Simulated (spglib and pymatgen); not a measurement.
Total pair distribution g(r) of the ideal crystal, all pairs weighted alike, broadened by a Gaussian of σ = 0.08 Å:

| r (Å) | g(r) |
|---|---|
| 1.6 | 0.00 |
| 1.7 | 0.15 |
| 1.8 | 1.64 |
| 1.9 | 4.06 |
| 2.0 | 2.28 |
| 2.1 | 0.29 |
| 2.2 | 0.02 |
| 2.3 | 0.14 |
| 2.4 | 0.38 |
| 2.5 | 0.42 |
| 2.6 | 1.31 |
| 2.7 | 2.70 |
| 2.8 | 1.44 |
| 2.9 | 0.71 |
| 3.0 | 0.85 |
| 3.1 | 0.54 |
| 3.2 | 0.70 |
| 3.3 | 1.12 |
| 3.4 | 1.62 |
| 3.5 | 1.62 |
| 3.6 | 0.78 |
| 3.7 | 0.28 |
| 3.8 | 0.70 |
| 3.9 | 1.46 |
| 4.0 | 1.12 |
| 4.1 | 0.23 |
| 4.2 | 0.16 |
| 4.3 | 0.99 |
| 4.4 | 2.08 |
| 4.5 | 1.72 |
| 4.6 | 1.04 |
| 4.7 | 1.20 |
| 4.8 | 0.98 |
| 4.9 | 0.62 |
| 5.0 | 0.85 |
| 5.1 | 0.59 |
| 5.2 | 0.97 |
| 5.3 | 1.68 |
| 5.4 | 1.32 |
| 5.5 | 1.38 |
| 5.6 | 1.27 |
| 5.7 | 0.72 |
| 5.8 | 0.74 |
| 5.9 | 0.63 |
| 6.0 | 0.38 |

Question: Pick the candidate that matches the pair distribution.
A. Cs(TeO3)2, R-3m, hexagonal axes (No. 166), a = b = 7.3021 Å, c = 18.3459 Å, α = β = 90.00°, γ = 120.00°
B. Fe2TeO6, P4₂/mnm (No. 136), a = b = 4.4148 Å, c = 8.9474 Å, α = β = γ = 90.00°
C. Bi2TeO6, Cmce (No. 64), a = 5.3722 Å, b = 16.6139 Å, c = 5.3831 Å, α = β = γ = 90.00°
D. HgTeO3, P-1 (No. 2), a = 6.1979 Å, b = 7.4151 Å, c = 7.5221 Å, α = 93.15°, β = 113.76°, γ = 92.41°

Answer: B, Fe2TeO6, P4₂/mnm (No. 136), a = b = 4.4148 Å, c = 8.9474 Å, α = β = γ = 90.00°

Other candidates: Bi2TeO6, DFT-relaxed, Materials Project mp-27251; HgTeO3, DFT-relaxed, Materials Project mp-28318; Cs(TeO3)2, DFT-relaxed, Materials Project mp-561786.

Structure: Materials Project mp-21437, relaxed with DFT. Analysis: spglib and pymatgen, 0.01 Å.
